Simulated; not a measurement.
# How many bands does the GW gap of BaSrYNbO6 (F-43m) need?

Aim: see how the G0W0 gap of BaSrYNbO6 (F-43m) on PBE moves with empty bands and screening cutoff, and what each rung costs.

Calculated with an electronic-structure code; G0W0 on PBE, plane waves, PAW; PAW set soft_1.

**1. Starting point**

It takes space group F-43m (No. 216, cubic). Conventional cell: a = 8.505 Å, b = 8.505 Å, c = 8.505 Å, α = 90.00°, β = 90.00°, γ = 90.00°. Nearest to Ba lie 12 O at 3.01 Å. Nearest to Sr lie 12 O at 3.01 Å. Nearest to Y lie 6 O at 2.24 Å. Nb has 6 O at 2.02 Å nearest. O has 1 Nb at 2.02 Å and 1 Y at 2.24 Å and 2 Ba at 3.01 Å and 2 Sr at 3.01 Å nearest. Farther neighbours and most contacts between anions are not listed.

The cell and positions are those that the Materials Project relaxed with its own functionals (PBE, PBE+U or r2SCAN), kept fixed. Spin-orbit coupling is left out unless a step names it.

**2. 138 empty bands, screening to 54 eV**

G0W0 replaces the xc potential by the self-energy, built once from these orbitals. Only a window of levels is corrected, while the sums run over the empty bands that the input names. This step takes PAW set soft_1 files.

Contents of input.yaml:

```yaml
crystal:
  lattice:
    - [0.0, 4.25246443, 4.25246443]
    - [4.25246443, 0.0, 4.25246443]
    - [4.25246443, 4.25246443, 0.0]
  atoms:
    - { symbol: Ba, position: [0.25, 0.25, 0.25] }
    - { symbol: Sr, position: [0.75, 0.75, 0.75] }
    - { symbol: "Y", position: [0.5, 0.5, 0.5] }
    - { symbol: Nb, position: [0.0, 0.0, 0.0] }
    - { symbol: O, position: [0.76289763, 0.23710237, 0.23710237] }
    - { symbol: O, position: [0.23710237, 0.76289763, 0.76289763] }
    - { symbol: O, position: [0.76289763, 0.76289763, 0.23710237] }
    - { symbol: O, position: [0.23710237, 0.23710237, 0.76289763] }
    - { symbol: O, position: [0.23710237, 0.76289763, 0.23710237] }
    - { symbol: O, position: [0.76289763, 0.23710237, 0.76289763] }
kpoints:
  mp_grid: { grid: [4, 4, 4] }
hamiltonian:
  xc: pbe
  pseudopotentials: { kind: paw, paw: { folder: soft_1 } }
scf:
  occupations: { method: fixed }
gw:
  n_empty_bands: 138
  ecut_chi: 54
  qp_bands: [v3, c3]
  qp_kpoints: band_edges
  screening: { model: contour_deformation }
```

On the command line:

```
> dft run input.yaml --threads 2 --pin off --max-ram 92160MiB --backend cuda --events-out ev --progress --plain --runs-dir out --devices 1 --max-vram 13GiB
```

Numbers of over 12 decimals in the logs are rounded to 6 here.

Output:

```text
GPUs: using 1 of 1 available (devices: 1).
Engine: dft, x86_64-unknown-linux-gnu
Pseudopotentials: kind: paw
Pseudopotential: Ba, paw, valence charge 10, recommended cutoff 420 eV (normal), soft_1/Ba.paw
Pseudopotential: Sr, paw, valence charge 10, recommended cutoff 420 eV (normal), soft_1/Sr.paw
Pseudopotential: Y, paw, valence charge 11, recommended cutoff 420 eV (normal), soft_1/Y.paw
Pseudopotential: Nb, paw, valence charge 13, recommended cutoff 420 eV (normal), soft_1/Nb.paw
Pseudopotential: O, paw, valence charge 6, recommended cutoff 420 eV (normal), soft_1/O.paw
Functional definition: PBE
  parameter kappa = 0.804
  parameter beta = 0.066725
  exchange = pbe_x(kappa = kappa, mu = beta*pi^2/3)
  correlation = pbe_c(beta = beta)
device memory: the entry about to start is reckoned to put 2.5 GiB on a device that reports 30.9 GiB free (of which the cap on the GPU budget leaves the run 13.0 GiB)
GPU FFT provider: cuFFT
GPU libraries: cuBLAS 13.8.2, cuFFT 12.4.0, cuSOLVER 12.3.4
Crystal: 10 atoms, lattice volume = 153.798 Å³
Basis set: ecut = 420 eV, 2975 PW (Γ)
Bands: 50, of which v1, the nominal top of the filled ones, is band 40 counted from 1 (39 counted from 0)
Symmetry: 24 space group operations
Space group: F-43m (ITA 216), of the structure as read, at distance tolerance 5.4e-5 Å
k-points: 8 of 64 (time reversal used)
Non-local potential: Ba, projectors of the file, l = 0: 3, l = 1: 2, l = 2: 2, l = 3: 2
Non-local potential: Sr, projectors of the file, l = 0: 3, l = 1: 2, l = 2: 2
Non-local potential: Y, projectors of the file, l = 0: 3, l = 1: 2, l = 2: 2, l = 3: 1
Non-local potential: Nb, projectors of the file, l = 0: 3, l = 1: 2, l = 2: 2, l = 3: 1
Non-local potential: O, projectors of the file, l = 0: 2, l = 1: 2, l = 2: 1
PAW form: soft (Blöchl's): semilocal exchange-correlation on the pseudo side does not see the compensation charge
PAW one-centre angular grid: Ba, 194 points (default); XC on 64 Gauss nodes
PAW one-centre angular grid: Sr, 110 points (default); XC on 64 Gauss nodes
PAW one-centre angular grid: Y, 590 points (default); XC on 64 Gauss nodes
PAW one-centre angular grid: Nb, 590 points (default); XC on 64 Gauss nodes
PAW one-centre angular grid: O, 110 points (default); XC on 64 Gauss nodes
Initial density: superposition of atomic densities (chi_scale 0.1, normalization cell, long waves kept (reshape's long-wave potential 0.00 eV rms))
Initial wavefunctions: pseudopotential atomic-orbital guess
GPU buffer pool allocated for 91125 grid points (all kernels)
GPU transforms: local potential and band sums: pruned to the plane-wave sphere, on 45×45×45
Functional: x = pbe(κ = 0.804, μ = 0.219515), c = pbe(β = 0.066725)
SCF iter   1: F=—  HF=-21318.184614 eV  |F-HF|=—  |Δ(HF+E_count)|=         —  Δρ=6.19e-2  dr2=1.23e1  ethr=3.10e-3  ⟨swp⟩=6.2  Hψ=1666  notcnv=0  defer=52
preconditioner: auto → Resta (q_TF=auto, 2.447 Å⁻¹)  ε∞=4.1  [insulator: Δε(μ)=3.304 eV  Ē_g=13.856 eV  n_scr=26 (ndim 8)  ℏωp=24.3 eV  f_vac=0.000  ε∞_Penn≈4.1]
SCF iter   2: F=—  HF=-21315.474404 eV  |F-HF|=—  |Δ(HF+E_count)|=    2.71e0  Δρ=2.76e-2  dr2=1.27e0  ethr=3.10e-3  ⟨swp⟩=4.5  Hψ=897  notcnv=0  defer=49
SCF iter   3: F=—  HF=-21315.364835 eV  |F-HF|=—  |Δ(HF+E_count)|=   1.10e-1  Δρ=9.94e-3  dr2=1.43e-1  ethr=1.59e-3  ⟨swp⟩=3.5  Hψ=637  notcnv=0  defer=57
SCF iter   4: F=—  HF=-21315.395937 eV  |F-HF|=—  |Δ(HF+E_count)|=   3.11e-2  Δρ=2.78e-3  dr2=1.93e-2  ethr=1.79e-4  ⟨swp⟩=2.4  Hψ=768  notcnv=0  defer=58
SCF iter   5: F=—  HF=-21315.401841 eV  |F-HF|=—  |Δ(HF+E_count)|=   5.90e-3  Δρ=4.06e-3  dr2=2.63e-2  ethr=2.42e-5  ⟨swp⟩=3.5  Hψ=766  notcnv=0  defer=58
SCF iter   6: F=—  HF=-21315.397228 eV  |F-HF|=—  |Δ(HF+E_count)|=   4.61e-3  Δρ=1.16e-3  dr2=3.24e-3  ethr=2.42e-5  ⟨swp⟩=2.0  Hψ=549  notcnv=0  defer=58
SCF iter   7: F=—  HF=-21315.396718 eV  |F-HF|=—  |Δ(HF+E_count)|=   5.09e-4  Δρ=2.47e-4  dr2=1.48e-4  ethr=4.05e-6  ⟨swp⟩=2.4  Hψ=555  notcnv=0  defer=60
SCF iter   8: F=—  HF=-21315.396707 eV  |F-HF|=—  |Δ(HF+E_count)|=   1.07e-5  Δρ=1.83e-5  dr2=9.18e-7  ethr=1.85e-7  ⟨swp⟩=2.5  Hψ=649  notcnv=0  defer=57
SCF iter   9: F=-21315.396708 eV  HF=-21315.396708 eV  |F-HF|=9.84e-9  |Δ(HF+E_count)|=   2.04e-7  Δρ=4.53e-6  dr2=3.44e-8  ethr=1.25e-10  ⟨swp⟩=17.5  Hψ=2412  notcnv=0
SCF 1 converged in 9 iterations: F = -21315.396708 eV  dr2 = 3.44e-8
  greatest PAW one-centre occupation: 0.999 electrons in one spin orbital (limit 2), on the Nb atom at site 3 (counted from 0), in its partial waves of l = 0
device memory: the entry about to start is reckoned to put 3.1 GiB on a device that reports 40.3 GiB free (of which the cap on the GPU budget leaves the run 13.0 GiB)
NSCF: frozen V_eff on 8 k-points
the band table was solved once the SCF had ended and its energy, with any forces and stress, was formed, with the checks that follow a solve (1593 applications of the Hamiltonian). They found nothing against the state; the energy, forces and stress were not computed again (output.eigenvalues in the input reference)
device memory: the entry about to start is reckoned to put 3.0 GiB on a device that reports 40.9 GiB free (of which the cap on the GPU budget leaves the run 13.0 GiB)
NSCF: frozen V_eff on 8 k-points
G₀W₀ screening: q 1/8
[... further progress lines ...]
device memory: the entry about to start is reckoned to put 1.1 GiB on a device that reports 41.6 GiB free (of which the cap on the GPU budget leaves the run 13.0 GiB)
NSCF: frozen V_eff on 1 k-points
SCF converged after 9 iterations
Free energy (F): -21315.396708 eV
Harris-Foulkes:  -21315.396708 eV  (|F-HF|=9.84e-9)
Internal energy: -21315.396708 eV  (E = F + TS)
E sigma→0 (E₀):  -21315.396708 eV
Fermi energy:    8.660314 eV
--- Per-component energies (eV) ---
  E_band       = -329.929017
  E_kinetic    = 2091.763899
  E_local      = -4529.118899  (includes V_loc(G=0)·N_el)
  E_nonlocal   = 752.233112
  E_hartree    = 1547.066546
  E_xc         = -1153.119577
  E_vxc        = -1245.111621  (∫ρ·V_xc dr)
  E_paw        = -14754.910284  (= ΣΔE_a)
  E_vpaw       = -493.837293  (= ΣTr[D̂ρ^β])
  E_aug_tail   = 0.004561  (compensation charges beyond the density's cutoff)
  E_ewald      = -5269.316067
  E_smearing   = -0.000000  (= −TS)
  E_closure    = -0.000000  (closes the sum)
  Σ components = -21315.396708   (vs F -21315.396708, Δ=0.00e0)
--- Band table (eV; the first three rows and the last of 8) ---
  k-point 0: bands = [... 36 lower, 8.3554, 8.6603, 8.6603, 8.6603, 11.6177, 11.6177, 11.6177, 13.2995, ... 6 higher]
  k-point 1: bands = [... 36 lower, 8.0232, 8.3916, 8.3916, 8.5227, 12.0103, 12.0648, 12.0648, 13.9880, ... 6 higher]
  k-point 2: bands = [... 36 lower, 8.0294, 8.1103, 8.1103, 8.2994, 12.4568, 12.4863, 12.4863, 14.4251, ... 6 higher]
  k-point 7: bands = [... 36 lower, 7.9680, 7.9686, 8.1979, 8.2647, 12.3773, 12.3884, 12.9471, 15.0848, ... 6 higher]
--- G₀W₀: contour deformation, 6 samples at zero and on the imaginary axis and 2 off it, 64 q-points, 138 empty bands' worth ---
  eigenvalues of the whole cell's RPA ε∞ on this k-mesh (on a slab, of 1 + 4πα/V) = 4.5190, 4.5190, 4.5190; static W/v taken at q = 0 is 0.221288
  bands read: the sum over 178 bands ends inside a degenerate multiplet in 2 slots, whose members it reads at an even weight; the widest, k=0: bands 178 to 180 (counted from 1) at 1/3 each
  gw.qp_kpoints: band_edges: 8 of 8 stored k-points solved, in 1 pass; an edge of the gap read off the rows below is read off those points alone
    ik  band        ε_KS         Σx   Σc(E_QP)       V_xc       Z   E_QP_lin       E_QP  E_QP is
     0    38      8.6603   -25.4183     4.8191   -20.4046  0.7438     8.4651     8.4657  root
     0    39      8.6603   -25.4183     4.8191   -20.4046  0.7438     8.4651     8.4657  root
     0    40      8.6603   -25.4183     4.8191   -20.4046  0.7438     8.4651     8.4657  root
     0    41     11.6177   -11.3504    -4.2495   -16.9498  0.7981    12.9902    12.9674  root
     0    42     11.6177   -11.3504    -4.2495   -16.9498  0.7981    12.9902    12.9674  root
     0    43     11.6177   -11.3504    -4.2495   -16.9498  0.7981    12.9902    12.9674  root
     1    38      8.3916   -24.8848     4.7846   -19.8480  0.7431     8.1383     8.1394  root
     1    39      8.3916   -24.8848     4.7846   -19.8480  0.7431     8.1383     8.1394  root
     1    40      8.5227   -25.2293     4.8253   -20.1813  0.7429     8.2993     8.3001  root
     1    41     12.0103   -12.0949    -4.4011   -17.9278  0.7892    13.4710    13.4421  root
     1    42     12.0648   -12.2504    -4.2838   -17.9620  0.7883    13.5211    13.4926  root
     1    43     12.0648   -12.2504    -4.2838   -17.9620  0.7883    13.5211    13.4926  root
     2    38      8.1103   -24.5347     4.7879   -19.4416  0.7418     7.8036     7.8052  root
     2    39      8.1103   -24.5347     4.7879   -19.4416  0.7418     7.8036     7.8052  root
     2    40      8.2994   -24.9092     4.8351   -19.8002  0.7416     8.0243     8.0255  root
     2    41     12.4568   -13.1829    -4.6370   -19.3518  0.7761    14.0272    13.9888  root
     2    42     12.4863   -12.9752    -4.4879   -18.9748  0.7778    14.0345    13.9980  root
     2    43     12.4863   -12.9752    -4.4879   -18.9748  0.7778    14.0345    13.9980  root
     3    38      8.2661   -25.9136     4.9002   -20.8037  0.7485     8.0557     8.0564  root
     3    39      8.2661   -25.9136     4.9002   -20.8037  0.7485     8.0557     8.0564  root
     3    40      8.6333   -25.3405     4.8143   -20.3236  0.7437     8.4300     8.4307  root
     3    41     11.6379   -11.3852    -4.3799   -17.1386  0.7968    13.0357    13.0113  root
     3    42     12.4141   -13.2959    -4.3554   -19.1740  0.7780    13.9727    13.9368  root
     3    43     12.4141   -13.2959    -4.3554   -19.1740  0.7780    13.9727    13.9368  root
[...]
6    42     12.9475   -14.6860    -4.6284   -20.9781  0.7611    14.6641    14.6111  root
     6    43     12.9475   -14.6860    -4.6284   -20.9781  0.7611    14.6641    14.6111  root
     7    38      7.9686   -26.3040     4.9748   -21.0821  0.7515     7.7205     7.7214  root
     7    39      8.1979   -24.6296     4.8033   -19.5395  0.7414     7.9097     7.9111  root
     7    40      8.2647   -24.7042     4.7600   -19.6673  0.7426     7.9865     7.9878  root
     7    41     12.3773   -13.0567    -4.5031   -19.0736  0.7785    13.9270    13.8911  root
     7    42     12.3884   -13.1325    -4.4878   -19.1516  0.7782    13.9566    13.9198  root
     7    43     12.9471   -14.6775    -4.6323   -20.9735  0.7611    14.6637    14.6107  root
```

The job ended after 18 s (1 × NVIDIA H100 80GB HBM3 (shared by 6 runs) with 2 threads of AMD EPYC 7R13 (Zen 3), shared host; peak memory 1.2 GiB; 23 s of CPU time).

This step gave:

```
bands summed                                 : 178
RPA ε∞ on this mesh (eigenvalues)            : 4.519, 4.519, 4.519
plane waves in the screening matrix          : 137
q-points in the mesh                         : 64
G0W0 gap on the mesh                         : 4.502 eV
k of the valence top                         : 0, 0, 0
k of the conduction bottom                   : 0, 0, 0
starting gap on the mesh                     : 2.957 eV
Z at the valence top                         : 0.7438
Z at the conduction bottom                   : 0.7981
least direct G0W0 gap on the computed points : 4.502 eV
```

The gap on the mesh goes from 2.96 eV to 4.50 eV, a correction of +1.54 eV. Between the two edge states, bare exchange in place of the xc potential would open the gap by 10.61 eV, and correlation takes back 9.07 eV.

**3. 391 empty bands, screening to 108 eV**

Bands and screening cutoff are moved together, since each hides the error of the other.

Changes to input.yaml since step 2:

```diff
@@ -24,4 +24,4 @@
 gw:
-  n_empty_bands: 138
-  ecut_chi: 54
+  n_empty_bands: 391
+  ecut_chi: 108
   qp_bands: [v3, c3]
```

Output:

```text
GPUs: using 1 of 1 available (devices: 1).
[...]
GPU FFT provider: cuFFT
GPU libraries: cuBLAS 13.8.2, cuFFT 12.4.0, cuSOLVER 12.3.4
Crystal: 10 atoms, lattice volume = 153.798 Å³
Basis set: ecut = 420 eV, 2975 PW (Γ)
Bands: 50, of which v1, the nominal top of the filled ones, is band 40 counted from 1 (39 counted from 0)
Symmetry: 24 space group operations
[...]
k-points: 8 of 64 (time reversal used)
[...]
GPU buffer pool allocated for 91125 grid points (all kernels)
[...]
SCF iter   1: F=—  HF=-21318.184614 eV  |F-HF|=—  |Δ(HF+E_count)|=         —  Δρ=6.19e-2  dr2=1.23e1  ethr=3.10e-3  ⟨swp⟩=6.2  Hψ=1666  notcnv=0  defer=52
[...]
SCF iter   9: F=-21315.396708 eV  HF=-21315.396708 eV  |F-HF|=9.84e-9  |Δ(HF+E_count)|=   2.04e-7  Δρ=4.53e-6  dr2=3.44e-8  ethr=1.25e-10  ⟨swp⟩=17.5  Hψ=2412  notcnv=0
SCF 1 converged in 9 iterations: F = -21315.396708 eV  dr2 = 3.44e-8
[...]
NSCF: frozen V_eff on 8 k-points
[...]
G₀W₀ screening: q 1/8
[... further progress lines ...]
[...]
SCF converged after 9 iterations
Free energy (F): -21315.396708 eV
[...]
Internal energy: -21315.396708 eV  (E = F + TS)
E sigma→0 (E₀):  -21315.396708 eV
Fermi energy:    8.660314 eV
[...]
--- Band table (eV; the first three rows and the last of 8) ---
  k-point 0: bands = [... 36 lower, 8.3554, 8.6603, 8.6603, 8.6603, 11.6177, 11.6177, 11.6177, 13.2995, ... 6 higher]
  k-point 1: bands = [... 36 lower, 8.0232, 8.3916, 8.3916, 8.5227, 12.0103, 12.0648, 12.0648, 13.9880, ... 6 higher]
  k-point 2: bands = [... 36 lower, 8.0294, 8.1103, 8.1103, 8.2994, 12.4568, 12.4863, 12.4863, 14.4251, ... 6 higher]
  k-point 7: bands = [... 36 lower, 7.9680, 7.9686, 8.1979, 8.2647, 12.3773, 12.3884, 12.9471, 15.0848, ... 6 higher]
[...]
0    38      8.6603   -25.4183     4.5660   -20.4046  0.7352     8.2093     8.2125  root
     0    39      8.6603   -25.4183     4.5660   -20.4046  0.7352     8.2093     8.2125  root
     0    40      8.6603   -25.4183     4.5660   -20.4046  0.7352     8.2093     8.2125  root
     0    41     11.6177   -11.3504    -4.6294   -16.9498  0.7925    12.5988    12.5876  root
     0    42     11.6177   -11.3504    -4.6294   -16.9498  0.7925    12.5988    12.5876  root
     0    43     11.6177   -11.3504    -4.6294   -16.9498  0.7925    12.5988    12.5876  root
     1    38      8.3916   -24.8848     4.5400   -19.8480  0.7350     7.8906     7.8948  root
     1    39      8.3916   -24.8848     4.5400   -19.8480  0.7350     7.8906     7.8948  root
[...]
7    40      8.2647   -24.7042     4.5193   -19.6673  0.7346     7.7425     7.7471  root
     7    41     12.3773   -13.0567    -4.9125   -19.0736  0.7715    13.4997    13.4816  root
     7    42     12.3884   -13.1325    -4.8968   -19.1516  0.7711    13.5294    13.5107  root
     7    43     12.9471   -14.6775    -5.0594   -20.9735  0.7527    14.2109    14.1836  root
```

The job ended after 35 s (1 × NVIDIA H100 80GB HBM3 (shared by 6 runs) with 2 threads; peak memory 1.6 GiB; 51 s of CPU time).

This step gave:

```yaml
bands_summed: 431
rpa_eps_infinity_on_this_mesh_eigenvalues: 4.487, 4.487, 4.487
plane_waves_in_the_screening_matrix: 387
q_points_in_the_mesh: 64
g0w0_gap_on_the_mesh: 4.375 eV
k_of_the_valence_top: 0, 0, 0
k_of_the_conduction_bottom: 0, 0, 0
starting_gap_on_the_mesh: 2.957 eV
z_at_the_valence_top: 0.7352
z_at_the_conduction_bottom: 0.7925
least_direct_g0w0_gap_on_the_computed_points: 4.375 eV
```

Against the run with 4×4×4 mesh, 138 empty bands, screening to 54 eV, PAW set soft_1 files, the gap moves by −0.13 eV.

**4. 843 empty bands, screening to 180 eV**

Changes to input.yaml since step 3:

```diff
@@ -24,4 +24,4 @@
 gw:
-  n_empty_bands: 391
-  ecut_chi: 108
+  n_empty_bands: 843
+  ecut_chi: 180.0
   qp_bands: [v3, c3]
```

Output:

```text
GPUs: using 1 of 1 available (devices: 1).
[...]
GPU FFT provider: cuFFT
GPU libraries: cuBLAS 13.8.2, cuFFT 12.4.0, cuSOLVER 12.3.4
Crystal: 10 atoms, lattice volume = 153.798 Å³
Basis set: ecut = 420 eV, 2975 PW (Γ)
Bands: 50, of which v1, the nominal top of the filled ones, is band 40 counted from 1 (39 counted from 0)
Symmetry: 24 space group operations
[...]
k-points: 8 of 64 (time reversal used)
[...]
1    39      8.3916   -24.8848     4.3240   -19.8480  0.7302     7.6700     7.6789  root
[...]
7    40      8.2647   -24.7042     4.3070   -19.6673  0.7298     7.5251     7.5348  root
     7    41     12.3773   -13.0567    -5.1029   -19.0736  0.7685    13.3035    13.2913  root
     7    42     12.3884   -13.1325    -5.0891   -19.1516  0.7680    13.3310    13.3184  root
     7    43     12.9471   -14.6775    -5.2752   -20.9735  0.7490    13.9860    13.9678  root
[key lines of the parts left out:]
SCF converged after 9 iterations
Free energy (F): -21315.396708 eV
Fermi energy:    8.660314 eV
```

It took 84 s on 1 × NVIDIA H100 80GB HBM3 (shared by 6 runs) with 2 threads; peak memory 2.7 GiB; 2.3 min of CPU time.

Numbers from this step:

```
bands summed                                 : 883
RPA ε∞ on this mesh (eigenvalues)            : 4.472, 4.472, 4.472
plane waves in the screening matrix          : 869
G0W0 gap on the mesh                         : 4.437 eV
k of the valence top                         : 0, 0, 0
k of the conduction bottom                   : 0, 0, 0
starting gap on the mesh                     : 2.957 eV
least direct G0W0 gap on the computed points : 4.437 eV
```

Against the run with 4×4×4 mesh, 391 empty bands, screening to 108 eV, PAW set soft_1 files, the gap moves by +0.06 eV.

(Part 1 of 2 ends here.)

[Paths, hosts, dates, memory and timing lines, banners, echoed tables and standing remarks are left out of the program output.]

[Logs are printed without paths, hosts, clocks, repeated set-up lines and the standing remarks that a program may print on its own settings, such as how far it seeks lower states.]

[Runs of the session that timed out or met a known fault of the program may be left out.]

[Cells called generated may have been cut or substituted from an entry of the Crystallography Open Database or the Materials Project.]

[Hosts, paths, dates, database ids (printed as entryN), source tags and the programs' standing remarks are cut or masked in the printed files.]
